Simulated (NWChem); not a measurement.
System: C4H5FO; SMILES C=C(F)CC=O

```xyz
11

C     -1.0838    -1.8153     0.3199
C     -0.1146    -0.9994    -0.0820
F      1.1709    -1.3499     0.0699
C     -0.2471     0.3510    -0.6992
C      0.3373     1.4565     0.1583
O     -0.1548     2.5446     0.2641
H     -2.1276    -1.5240     0.2056
H     -0.8444    -2.7837     0.7619
H     -1.2920     0.5957    -0.9305
H      0.3244     0.3571    -1.6471
H      1.2889     1.1908     0.6854
```
Atoms are numbered in this order, from 1.

Results from NWChem. Pople sets run with spherical d functions. Structure relaxed at the PBE0/def2-SVP level. Ions are spin-unrestricted doublets at the neutral geometry; other ion states weren't tried.

| level | vertical ionisation energy, ΔSCF (eV) | −ε(HOMO) (eV) | ΔSCF minus −ε(HOMO) (eV) |
|---|---|---|---|
| B3LYP/6-31G* | 9.15 | 6.80 | 2.35 |
| PBE/6-31G* | … | … | … |
| Hartree-Fock/6-31G* | 8.89 | 10.19 | -1.30 |
| LDA (Slater exchange, VWN5)/6-31G* | 8.91 | 5.68 | 3.23 |
| BHandHLYP/6-31G* | 9.53 | 8.35 | 1.18 |

Question: Complete the blanks.

Answer: 
- PBE/6-31G*, vertical ionisation energy, ΔSCF (eV): 8.72
- PBE/6-31G*, −ε(HOMO) (eV): 5.56
- PBE/6-31G*, ΔSCF minus −ε(HOMO) (eV): 3.16
